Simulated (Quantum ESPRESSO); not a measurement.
# linear Rh chain, spacing 2.823 A: energy against a fixed spin moment

Aim: the energy of linear Rh chain, spacing 2.823 A as a function of the total spin moment of its primitive cell.

Main program and level: Quantum ESPRESSO 7.5; PBE; plane waves with GBRV 1.5 PBE potentials, no spin-orbit coupling.

### Step 1. Starting point

The cell holds 1 atom: 1 Rh. Its edges and angles: a = 12.000 Å, b = 12.000 Å, c = 2.823 Å, α = 90.0°, β = 90.0°, γ = 90.0°. model lattice. Vacuum lies along a and b. The structure's axis is c.

Coordinates:

```cif
data_structure
_symmetry_space_group_name_H-M 'P 1'
_symmetry_Int_Tables_number 1
_cell_length_a 12.0000
_cell_length_b 12.0000
_cell_length_c 2.8230
_cell_angle_alpha 90.000
_cell_angle_beta 90.000
_cell_angle_gamma 90.000
_cell_volume 406.51
loop_
_atom_site_label
_atom_site_type_symbol
_atom_site_fract_x
_atom_site_fract_y
_atom_site_fract_z
_atom_site_occupancy
Rh1 Rh 0.50000 0.50000 0.00000 1
```

### Step 2. The free run

Input file pw.in:

```
&CONTROL
  calculation = 'scf'
  prefix = 'pwscf'
  outdir = './tmp'
  pseudo_dir = './pseudo'
  disk_io = 'nowf'
/
&SYSTEM
  ibrav = 0
  celldm(1) = 8
  nat = 1
  ntyp = 1
  ecutwfc = 40
  ecutrho = 280
  nbnd = 14
  occupations = 'smearing'
  smearing = 'fd'
  degauss = 0.00734986
  nspin = 2
  starting_magnetization(1) = 0.0667
/
&ELECTRONS
  conv_thr = 2d-09
  electron_maxstep = 150
  mixing_beta = 0.3
/
ATOMIC_SPECIES
Rh    102.9055 rh_pbe_v1.4.uspp.F.UPF
CELL_PARAMETERS alat
   2.8345891869387    0.0000000000000    0.0000000000000
   0.0000000000000    2.8345891869387    0.0000000000000
   0.0000000000000    0.0000000000000    0.6668371062273
ATOMIC_POSITIONS crystal
Rh      0.5000000000    0.5000000000    0.0000000000
K_POINTS automatic
1 1 10 0 0 0
```

The run is started by

```console
$ OMP_NUM_THREADS=1 mpirun -n 2 pw.x -in pw.in > pw.out
```

Log:

```text
Program PWSCF v.7.5 starts

     Message from routine setup:
     using ibrav=0 with symmetry is DISCOURAGED, use correct ibrav instead

     R & G space division:  proc/nbgrp/npool/nimage =       2
     Subspace diagonalization in iterative solution of the eigenvalue problem:

     Parallelization info
     --------------------
     sticks:   dense  smooth     PW     G-vecs:    dense   smooth      PW
     Min        5724    3278    970               108490    46880    7647
     Max        5725    3279    971               108491    46881    7648
     Sum       11449    6557   1941               216981    93761   15295

     Using Slab Decomposition

     bravais-lattice index     =            0
     lattice parameter (alat)  =       8.0000  a.u.
     unit-cell volume          =    2743.2790 (a.u.)^3
     number of atoms/cell      =            1
     number of atomic types    =            1
     number of electrons       =        15.00
     number of Kohn-Sham states=           14
     kinetic-energy cutoff     =      40.0000  Ry
     charge density cutoff     =     280.0000  Ry
     scf convergence threshold =      2.0E-09
     mixing beta               =       0.3000
     number of iterations used =            8  plain     mixing
     Exchange-correlation=  SLA  PW   PBX  PBC
                           (   1   4   3   4   0   0   0)

     celldm(1)=   8.000000  celldm(2)=   0.000000  celldm(3)=   0.000000
     celldm(4)=   0.000000  celldm(5)=   0.000000  celldm(6)=   0.000000

     crystal axes: (cart. coord. in units of alat)
               a(1) = (   2.834589   0.000000   0.000000 )
               a(2) = (   0.000000   2.834589   0.000000 )
               a(3) = (   0.000000   0.000000   0.666837 )

     reciprocal axes: (cart. coord. in units 2 pi/alat)
               b(1) = (  0.352785  0.000000  0.000000 )
               b(2) = (  0.000000  0.352785  0.000000 )
               b(3) = (  0.000000  0.000000  1.499617 )

     PseudoPot. # 1 for Rh read from file:
     rh_pbe_v1.4.uspp.F.UPF
     Pseudo is Ultrasoft + core correction, Zval = 15.0
     Generated by new atomic code, or converted to UPF format
     Using radial grid of  969 points,  7 beta functions with:
                l(1) =   0
                l(2) =   0
                l(3) =   1
                l(4) =   1
                l(5) =   2
                l(6) =   2
                l(7) =   2
     Q(r) pseudized with  8 coefficients,  rinner =    1.200   1.200   1.200
                                                       1.200   1.200

     atomic species   valence    mass     pseudopotential
     Rh               15.00   102.90550     Rh( 1.00)

     Starting magnetic structure
     atomic species   magnetization
     Rh              0.067

     16 Sym. Ops., with inversion, found

   Cartesian axes

     site n.     atom                  positions (alat units)
         1        Rh     tau(   1) = (   1.4172946   1.4172946   0.0000000  )

     number of k points=     6  Fermi-Dirac smearing, width (Ry)=  0.0073
                       cart. coord. in units 2pi/alat
        k(    1) = (   0.0000000   0.0000000   0.0000000), wk =   0.1000000
        k(    2) = (   0.0000000   0.0000000   0.1499617), wk =   0.2000000
        k(    3) = (   0.0000000   0.0000000   0.2999233), wk =   0.2000000
        k(    4) = (   0.0000000   0.0000000   0.4498850), wk =   0.2000000
        k(    5) = (   0.0000000   0.0000000   0.5998466), wk =   0.2000000
        k(    6) = (   0.0000000   0.0000000  -0.7498083), wk =   0.1000000

     Dense  grid:   216981 G-vectors     FFT dimensions: ( 125, 125,  30)

     Smooth grid:    93761 G-vectors     FFT dimensions: (  96,  96,  24)

     Generating pointlists ...
     new r_m :   0.2751 (alat units)  2.2006 (a.u.) for type    1

     Initial potential from superposition of free atoms

     starting charge      14.4999, renormalised to      15.0000

     negative rho (up, down):  2.925E-02 2.559E-02
     Starting wfcs are   12 randomized atomic wfcs +    2 random wfcs

     Self-consistent Calculation

     iteration #  1     ecut=    40.00 Ry     beta= 0.30
     Davidson diagonalization with overlap
     ethr =  1.00E-02,  avg # of iterations =  7.9

     negative rho (up, down):  2.818E-02 2.665E-02

     total energy              =    -170.66919978 Ry
     estimated scf accuracy    <       0.86930761 Ry

     total magnetization       =     1.34 Bohr mag/cell
     absolute magnetization    =     1.34 Bohr mag/cell

     iteration #  2     ecut=    40.00 Ry     beta= 0.30
     Davidson diagonalization with overlap
     ethr =  5.80E-03,  avg # of iterations =  2.0

     negative rho (up, down):  2.719E-02 2.657E-02

     total energy              =    -170.87190840 Ry
     estimated scf accuracy    <       0.21325421 Ry

     total magnetization       =     1.04 Bohr mag/cell
     absolute magnetization    =     1.04 Bohr mag/cell

     iteration #  3     ecut=    40.00 Ry     beta= 0.30
     Davidson diagonalization with overlap
     ethr =  1.42E-03,  avg # of iterations =  1.4

     negative rho (up, down):  2.606E-02 2.693E-02

     total energy              =    -170.89849294 Ry
     estimated scf accuracy    <       0.00475341 Ry

     total magnetization       =     1.57 Bohr mag/cell
     absolute magnetization    =     1.57 Bohr mag/cell

     [... further iterations left out ...]

     iteration # 10     ecut=    40.00 Ry     beta= 0.30
     Davidson diagonalization with overlap
     ethr =  7.86E-09,  avg # of iterations =  2.0

     negative rho (up, down):  2.349E-02 2.837E-02

     total energy              =    -170.90402771 Ry
     estimated scf accuracy    <       0.00000031 Ry

     total magnetization       =     1.99 Bohr mag/cell
     absolute magnetization    =     2.00 Bohr mag/cell

     iteration # 11     ecut=    40.00 Ry     beta= 0.30
     Davidson diagonalization with overlap
     ethr =  2.07E-09,  avg # of iterations =  2.0

     negative rho (up, down):  2.349E-02 2.837E-02

     total energy              =    -170.90402783 Ry
     estimated scf accuracy    <       0.00000005 Ry

     total magnetization       =     1.99 Bohr mag/cell
     absolute magnetization    =     2.00 Bohr mag/cell

     iteration # 12     ecut=    40.00 Ry     beta= 0.30
     Davidson diagonalization with overlap
     ethr =  3.20E-10,  avg # of iterations =  1.8

     negative rho (up, down):  2.349E-02 2.836E-02

     total energy              =    -170.90402783 Ry
     estimated scf accuracy    <          3.1E-09 Ry

     total magnetization       =     1.99 Bohr mag/cell
     absolute magnetization    =     2.00 Bohr mag/cell

     iteration # 13     ecut=    40.00 Ry     beta= 0.30
     Davidson diagonalization with overlap
     ethr =  2.05E-11,  avg # of iterations =  2.0

     negative rho (up, down):  2.349E-02 2.836E-02

     Magnetic moment per site  (integrated on atomic sphere of radius R)
     atom   1 (R=0.275)  charge= 13.2382  magn=  1.6458

     End of self-consistent calculation

     [... lines left out ...]
     the Fermi energy is    -3.8879 ev

!    total energy              =    -170.90402782 Ry
     estimated scf accuracy    <          1.8E-09 Ry
     smearing contrib. (-TS)   =      -0.01096250 Ry
     internal energy E=F+TS    =    -170.89306531 Ry

     The total energy is F=E-TS. E is the sum of the following terms:
     one-electron contribution =    -286.85076158 Ry
     hartree contribution      =     143.95036218 Ry
     xc contribution           =     -29.73389448 Ry
     ewald contribution        =       1.74122856 Ry

     total magnetization       =     1.99 Bohr mag/cell
     absolute magnetization    =     2.00 Bohr mag/cell

     convergence has been achieved in  13 iterations

=------------------------------------------------------------------------------=
   JOB DONE.
=------------------------------------------------------------------------------=
```

Elapsed: 40 s, on 2 MPI ranks of Intel Xeon Platinum 8488C (Sapphire Rapids), shared host; peak memory 1.3 GiB; 79 s of CPU time.

Spin moment in the atom's sphere by atom:

```csv
atom,spin moment in the atom's sphere (μB)
Rh1,1.65
```

This step gave:

```
smearing term TS       : 0.1492 eV
magnetization          : 1.993 μB
absolute magnetization : 1.997 μB
final state            : ferromagnetic
```

### Step 3. Moment fixed at 0 μB

The two spin channels are filled to separate Fermi energies, so that the total moment meets the target. Half of the up one less the down one is the slope dE/dM.

pw.in: that of step 2 with these lines changed.

```diff
@@ -14,3 +14,3 @@
   ecutrho = 280
-  nbnd = 14
+  nbnd = 15
   occupations = 'smearing'
@@ -19,3 +19,4 @@
   nspin = 2
-  starting_magnetization(1) = 0.0667
+  starting_magnetization(1) = 0.0033
+  tot_magnetization = 0
 /
```

Log:

```text
     [... lines left out ...]
Program PWSCF v.7.5 starts
     [... lines left out ...]
     number of atoms/cell      =            1
     [... lines left out ...]
     number of electrons       =        15.00 (up:   7.50, down:   7.50)
     number of Kohn-Sham states=           15
     kinetic-energy cutoff     =      40.0000  Ry
     charge density cutoff     =     280.0000  Ry
     scf convergence threshold =      2.0E-09
     [... lines left out ...]
     16 Sym. Ops., with inversion, found
     [... lines left out ...]
     number of k points=     6  Fermi-Dirac smearing, width (Ry)=  0.0073
     [... lines left out ...]
     iteration # 12     ecut=    40.00 Ry     beta= 0.30
     [... lines left out ...]
     Magnetic moment per site  (integrated on atomic sphere of radius R)
     atom   1 (R=0.275)  charge= 13.2548  magn=  0.0003
     [... lines left out ...]
     the spin up/dw Fermi energies are    -4.1219   -4.1220 ev
!    total energy              =    -170.88858658 Ry
     estimated scf accuracy    <          2.5E-10 Ry
     smearing contrib. (-TS)   =      -0.01691313 Ry
     [... lines left out ...]
     total magnetization       =     0.00 Bohr mag/cell
     absolute magnetization    =     0.00 Bohr mag/cell
     convergence has been achieved in  12 iterations
```

It took 36 s on 2 MPI ranks; peak memory 1.3 GiB.

Numbers from this step:

```yaml
magnetization: 0 μB
absolute_magnetization: 0 μB
half_the_difference_of_the_two_fermi_energies: 0 meV
largest_moment: 0 μB
```

### Step 4. Moment fixed at 0.269 μB

pw.in: that of step 3 with these lines changed.

```diff
@@ -19,4 +19,4 @@
   nspin = 2
-  starting_magnetization(1) = 0.0033
-  tot_magnetization = 0
+  starting_magnetization(1) = 0.0179
+  tot_magnetization = 0.269
 /
```

Log:

```text
     [... lines left out ...]
Program PWSCF v.7.5 starts
     [... lines left out ...]
     number of atoms/cell      =            1
     [... lines left out ...]
     number of electrons       =        15.00 (up:   7.63, down:   7.37)
     number of Kohn-Sham states=           15
     kinetic-energy cutoff     =      40.0000  Ry
     charge density cutoff     =     280.0000  Ry
     scf convergence threshold =      2.0E-09
     [... lines left out ...]
     16 Sym. Ops., with inversion, found
     [... lines left out ...]
     number of k points=     6  Fermi-Dirac smearing, width (Ry)=  0.0073
     [... lines left out ...]
     iteration # 15     ecut=    40.00 Ry     beta= 0.30
     [... lines left out ...]
     Magnetic moment per site  (integrated on atomic sphere of radius R)
     atom   1 (R=0.275)  charge= 13.2543  magn=  0.2448
     [... lines left out ...]
     the spin up/dw Fermi energies are    -4.1672   -4.0728 ev
!    total energy              =    -170.88906177 Ry
     estimated scf accuracy    <          1.3E-09 Ry
     smearing contrib. (-TS)   =      -0.01664433 Ry
     [... lines left out ...]
     total magnetization       =     0.27 Bohr mag/cell
     absolute magnetization    =     0.28 Bohr mag/cell
     convergence has been achieved in  15 iterations
```

Run time: 45 s. Hardware: 2 MPI ranks; peak memory 1.3 GiB.

Spin moment in the atom's sphere by atom:

```csv
atom,spin moment in the atom's sphere (μB)
Rh1,0.245
```

Read from the output:

- magnetization: 0.269 μB
- absolute magnetization: 0.279 μB
- half the difference of the two Fermi energies: -47.2 meV

### Step 5. Moment fixed at 0.538 μB

pw.in: that of step 4 with these lines changed.

```diff
@@ -19,4 +19,4 @@
   nspin = 2
-  starting_magnetization(1) = 0.0179
-  tot_magnetization = 0.269
+  starting_magnetization(1) = 0.0359
+  tot_magnetization = 0.538
 /
```

Log:

```text
     [... lines left out ...]
Program PWSCF v.7.5 starts
     [... lines left out ...]
     number of atoms/cell      =            1
     [... lines left out ...]
     number of electrons       =        15.00 (up:   7.77, down:   7.23)
     number of Kohn-Sham states=           15
     kinetic-energy cutoff     =      40.0000  Ry
     charge density cutoff     =     280.0000  Ry
     scf convergence threshold =      2.0E-09
     [... lines left out ...]
     16 Sym. Ops., with inversion, found
     [... lines left out ...]
     number of k points=     6  Fermi-Dirac smearing, width (Ry)=  0.0073
     [... lines left out ...]
     iteration # 15     ecut=    40.00 Ry     beta= 0.30
     [... lines left out ...]
     Magnetic moment per site  (integrated on atomic sphere of radius R)
     atom   1 (R=0.275)  charge= 13.2533  magn=  0.4937
     [... lines left out ...]
     the spin up/dw Fermi energies are    -4.2031   -4.0272 ev
!    total energy              =    -170.89041031 Ry
     estimated scf accuracy    <          1.8E-10 Ry
     smearing contrib. (-TS)   =      -0.01599208 Ry
     [... lines left out ...]
     total magnetization       =     0.54 Bohr mag/cell
     absolute magnetization    =     0.55 Bohr mag/cell
     convergence has been achieved in  15 iterations
```

It took 47 s on 2 MPI ranks; peak memory 1.3 GiB; 93 s of CPU time.

Numbers from this step:

* magnetization: 0.538 μB
* absolute magnetization: 0.554 μB
* half the difference of the two Fermi energies: -87.9 meV
* largest moment: 0.4937 μB

### Step 6. An input with a fault

One input was spoiled on purpose, to see how the program answers.

Input file pw.in:

```
&CONTROL
  calculation = 'scf'
  prefix = 'pwscf'
  outdir = './tmp'
  pseudo_dir = './pseudo'
  disk_io = 'nowf'
/
&SYSTEM
  ibrav = 0
  nat = 1
  ntyp = 1
  ecutwfc = 40
  ecutrho = 280
  nbnd = 14
  occupations = 'smearing'
  smearing = 'fd'
  degauss = 0.00734986
  nspin = 2
  starting_magnetization(1) = 0.0667
/
&ELECTRONS
  conv_thr = 2d-09
  electron_maxstep = 75
  mixing_beta = 1.5
  mixing_ndim = 1
/
ATOMIC_SPECIES
Rh    102.9055 rh_pbe_v1.4.uspp.F.UPF
CELL_PARAMETERS angstrom
  12.0000000000    0.0000000000    0.0000000000
   0.0000000000   12.0000000000    0.0000000000
   0.0000000000    0.0000000000    2.8230000000
ATOMIC_POSITIONS crystal
Rh      0.5000000000    0.5000000000    0.0000000000
K_POINTS automatic
1 1 10 0 0 0
```

Log:

```text
     [... lines left out ...]
Program PWSCF v.7.5 starts
     [... lines left out ...]
     number of atoms/cell      =            1
     [... lines left out ...]
     number of electrons       =        15.00
     number of Kohn-Sham states=           14
     kinetic-energy cutoff     =      40.0000  Ry
     charge density cutoff     =     280.0000  Ry
     scf convergence threshold =      2.0E-09
     [... lines left out ...]
     16 Sym. Ops., with inversion, found
     [... lines left out ...]
     number of k points=     6  Fermi-Dirac smearing, width (Ry)=  0.0073
     [... lines left out ...]
     iteration # 59     ecut=    40.00 Ry     beta= 1.50
     [... lines left out ...]
[key lines of the parts left out:]
total energy              =    -157.84714508 Ry
total magnetization       =    -0.39 Bohr mag/cell
```

Wall time 4 min (2 MPI ranks); peak memory 1.2 GiB.

Residual by cycle:

cycle, log10 residual and a bar from the least value:
```
        1        1.1 ##################
        6        1.0 ##################
       11        0.5 ###############
       17       -1.8 ##
       22       -2.1 
       27       -1.1 ######
       32       -1.5 ####
       37        0.8 ################
       42        0.5 ###############
       48        1.3 ####################
       53        3.0 #############################
       58        3.2 ##############################
```

The run was cut off at its time limit.

After 58 cycles the residual stands at 1422.

The fault put into the input: mixing far too strong.

### Step 7. The curve

The runs not shown differ in the target, the start and the number of states alone. The point at 1.99 μB is the free run, entered with slope zero.

The energy over the lowest by total spin moment:

```csv
total spin moment (μB a cell),energy over the lowest (meV a cell)
0.00,210
0.27,204
0.54,185
0.81,157
1.08,122
1.34,84.0
1.61,44.7
1.88,8.52
1.99,0
2.15,23.4
2.42,110
2.69,378
```

The dE/dM by total spin moment:

```csv
total spin moment (μB a cell),dE/dM (meV/μB)
0.00,0.0208
0.27,-47.2
0.54,-87.9
0.81,-119
1.08,-138
1.34,-146
1.61,-144
1.88,-112
1.99,0
2.15,206
2.42,884
2.69,1074
```

Largest site moment against total spin moment:

```csv
total spin moment (μB a cell),largest site moment (μB)
0.00,2.6e-4
0.27,0.245
0.54,0.494
0.81,0.736
1.08,0.966
1.34,1.18
1.61,1.39
1.88,1.58
1.99,1.65
2.15,1.71
2.42,1.84
2.69,1.98
```

### Step 8. Outcome

```yaml
moment_of_the_free_run: 1.99 μB a cell
energy_at_zero_total_moment: 210 meV a cell over the lowest
```

At zero total moment the site moments vanish, so the 210 meV a cell is the energy of forming them. The points show one minimum alone. The cell holds one seeded atom, so opposed orders, which may lie lower, cannot form in it. Energies are free energies at an electronic temperature of 1160 K, which lowers moments and differences where the moments are itinerant. The structure was built by rule and not relaxed.

[Logs and program files are shortened in this print: banners, set-up blocks, solver, clock and traceback lines can be left out without a mark of their own.]

[Logs are printed without paths, hosts, clocks, repeated set-up lines and the standing remarks that a program may print on its own settings, such as how far it seeks lower states.]

[Hosts, paths, dates, database ids (printed as entryN), source tags and the programs' standing remarks are cut or masked in the printed files.]

[Where a cell is said to come from a database of computed structures, the database is the Materials Project.]
